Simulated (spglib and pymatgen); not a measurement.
```cif
data_Cd2MnTe3
_chemical_formula_sum 'Mn1 Cd2 Te3'
_space_group_name_H-M_alt 'P3m1'
_space_group_IT_number 156
_space_group_name_Hall 'P 3 -2"'
_cell_length_a 4.60323
_cell_length_b 4.60323
_cell_length_c 11.18693
_cell_angle_alpha 90.000
_cell_angle_beta 90.000
_cell_angle_gamma 120.000
loop_
_atom_site_label
_atom_site_type_symbol
_atom_site_symmetry_multiplicity
_atom_site_Wyckoff_symbol
_atom_site_fract_x
_atom_site_fract_y
_atom_site_fract_z
_atom_site_occupancy
Mn1 Mn 1 b 0.33333 0.66667 0.66411 1
Cd1 Cd 1 a 0.00000 0.00000 0.99686 1
Cd2 Cd 1 c 0.66667 0.33333 0.33764 1
Te1 Te 1 a 0.00000 0.00000 0.25037 1
Te2 Te 1 c 0.66667 0.33333 0.59209 1
Te3 Te 1 b 0.33333 0.66667 0.90893 1
```

Problem. How many optical modes are there at Γ, of which symmetry, and which show in IR and Raman spectra?

Solution. Point group 3m, 6 atoms in the primitive cell, 18 modes. Γ = 6A1 + 6E. Acoustic: A1 + E. IR active: 5A1 + 5E. Raman active: 5A1 + 5E. Silent: none. (Labels as in phonopy's character tables, standard setting.)

Coordinates from mp-1221664 of the Materials Project (computed, not measured). Analysis: spglib and pymatgen, 0.01 Å.
